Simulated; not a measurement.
# Quick settings and what they miss: Cd5TeS4 (P1, 10 atoms in the cell)

Self-consistent single point.

```yaml
crystal:
  lattice:
    - [-2.15123, 2.15123, 15.08366]
    - [2.15123, -2.15123, 15.08366]
    - [2.15123, 2.15123, -15.08366]
  atoms:
    - { symbol: Cd, position: [0.80555, 0.81971, 0.00642] }
    - { symbol: Cd, position: [0.19594, 0.21524, 0.03321] }
    - { symbol: Cd, position: [0.58066, 0.56895, 0.95844] }
    - { symbol: Cd, position: [0.40923, 0.39798, 0.00145] }
    - { symbol: Cd, position: [0.00446, 0.99152, 0.99440] }
    - { symbol: Te, position: [0.73280, 0.25378, 0.48633] }
    - { symbol: S, position: [0.14956, 0.62543, 0.48990] }
    - { symbol: S, position: [0.37799, 0.86158, 0.52182] }
    - { symbol: S, position: [0.55222, 0.04483, 0.50123] }
    - { symbol: S, position: [0.94159, 0.47099, 0.50679] }
```

Level of theory: PBEsol, default PAW files made with PBE (plane waves).

Base settings: basis.ecutwfc = 420 eV; kpoints.mp_grid.grid = 3 3 5; hamiltonian.xc = pbesol; hamiltonian.pseudopotentials = {kind: paw} (the program's default PAW files); scf.occupations.method = fixed.

Tight run (finer mesh or higher cutoff; not a proven limit): basis.ecutwfc: 420 eV → 590 eV; kpoints.mp_grid.grid: 3 3 5 → 5 5 7; scf.convergence.dr2_threshold: default (1e-07 eV) → 1e-09 eV. It gave top of the valence band (on the code's own zero) 6.64 eV; gap on the k-point mesh 0.37 eV; pressure -2.29 GPa; largest force (vector length) 1.003 eV/Å.

Quick runs, as changes from the base:
- A: the base itself
- B: basis.ecutwfc: 420 eV → 250 eV; kpoints.mp_grid.grid: 3 3 5 → 1 1 1; hamiltonian.xc: pbesol → lda; scf.convergence.dr2_threshold: default (1e-07 eV) → 0.001 eV [LDA (PW92)]
- C: basis.ecutwfc: 420 eV → 335 eV; kpoints.mp_grid.grid: 3 3 5 → 2 2 2; scf.occupations.method: fixed → fermi_dirac; scf.occupations.width: default → 0.136 eV; scf.convergence.dr2_threshold: default (1e-07 eV) → 0.0001 eV
- D: basis.ecutwfc: 420 eV → 295 eV; kpoints.mp_grid.grid: 3 3 5 → 4 4 4

Energies are extrapolated to zero smearing width, which holds to low order in the width alone.

Dashes: energy of B, another energy zero; time of B, C, under 30 s; gap of C, left out as unsure on this mesh or at this smearing.

Gaps are read on each run's own mesh, which may miss the band edges.

† marks runs with another functional, U, potentials or spin treatment: their distance from the tight run is not a convergence error alone.

The count of work is k-points × plane waves × bands × iterations; it is no time. Core times come from one kind of shared machine and are given to one figure; runs under 30 s give none.

Pressures in the table are the program's without its Pulay estimate, at a fixed set of plane waves; the tight run's value above holds the estimate.

The starting cell comes from a database of computed structures (which also holds hypothetical and non-ambient phases and stackings), without a prior relaxation at this level. Its atoms were displaced at random from the sites of space group no. 119. Spin-orbit coupling is off.

```tsv
run	energy less tight (meV/atom)	pressure less tight (GPa)	largest miss in a force vector (eV/Å)	gap on the mesh less tight (eV)	count of work / tight	core time / tight (rough)
A	2.2	-0.01	0.004	0.009	0.12	0.2
B†	–	-29.21	0.363	-0.345	0.0025	–
C	167.4	0.57	0.103	–	0.024	–
D	105.0	-5.91	0.014	-0.031	0.11	0.1
```

Among the runs at the tight run's level, the energy misses run from 2.2 to 167.4 meV/atom.

Left out of this page: 2 runs of the series outside the window shown, repeating another row's setting, or not comparable.

Keys are those of the program.
